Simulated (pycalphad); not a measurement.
All values are pycalphad results on the COST 507 light-alloy database (1999) (1 atm), not direct measurements. The data set is of 1999 and partly superseded. Phase fractions are per mole of atoms.

Problem. Give the equilibrium state of Sn-0.47Zn (at.%) at 480 K.

Solution. BCT_A5, fraction 0.997, with 0.44 Zn at.%; LIQUID, fraction 0.003, with 9.8 Zn at.%.

Problem. Give the equilibrium state of Sn-0.47Zn (at.%) at 390 K.

Solution. BCT_A5, fraction 0.999, with 0.35 Zn at.%; HCP_ZN, fraction 0.001, with 99.99 Zn at.%.

HCP_ZN is hcp (Zn); BCT_A5 is bct (Sn).
